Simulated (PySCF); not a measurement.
Lowest empty level (eV) of eight compounds of closed-shell metals: PBE beside CAM-B3LYP, computed with PySCF for isolated molecules in the bases named; differences from unrounded values. The eight are the first of their class met in an unordered collection, after screening for sound electronic states; none was chosen by its value. Each molecule has one DFT geometry for both levels.

```tsv
molecule	basis	CAM-B3LYP	PBE	difference
Al(F)2(Et) (C2H5AlF2), SMILES [CH2]([Al]([F])[F])C	def2-TZVP	0.23	…	…
Al(H)(Br)(OMe) (CH₄AlBrO), SMILES [AlH]([Br])[O]C	def2-TZVP	0.03	-1.66	-1.68
Al(H)(OMe)(SeH) (CH5AlOSe), SMILES C[O][AlH][SeH]	def2-TZVP	0.24	…	…
Al2(mu-OH)2(H)4 (Al2H6O2), SMILES [OH][AlH2].[OH][AlH2] (of the two monomers; the molecule is their bridged dimer), neutral, multiplicity 1	def2-TZVP	0.24	-1.38	-1.62
CH6AlAsO, SMILES [OH][Al]([AsH2])[CH3]	def2-TZVP	0.52	…	…
Mg(Br)(SMe) (CH3BrMgS), SMILES [S]([Mg][Br])C	def2-TZVP	-0.83	-2.29	-1.47
Al(H)(Et)(OMe) (C3H9AlO), SMILES C[CH2][AlH][O]C	def2-TZVP	0.34	-1.32	-1.66
Mg(Br)(OMe) (CH3BrMgO), SMILES [O]([Mg][Br])C	def2-TZVPD	-0.86	-2.31	-1.45
```

Task: What belongs in the gaps? (Estimate from the structure and the level; the computed values follow.)

Result: 
- CH6AlAsO, SMILES [OH][Al]([AsH2])[CH3], PBE: -1.20
- CH6AlAsO, SMILES [OH][Al]([AsH2])[CH3], difference: -1.72
- Al(F)2(Et) (C2H5AlF2), SMILES [CH2]([Al]([F])[F])C, PBE: -1.42
- Al(F)2(Et) (C2H5AlF2), SMILES [CH2]([Al]([F])[F])C, difference: -1.65
- Al(H)(OMe)(SeH) (CH5AlOSe), SMILES C[O][AlH][SeH], PBE: -1.42
- Al(H)(OMe)(SeH) (CH5AlOSe), SMILES C[O][AlH][SeH], difference: -1.67

PBE lies below CAM-B3LYP in 8 and above it in 0 of the eight; the mean signed difference is -1.61 and the largest -1.72 eV.
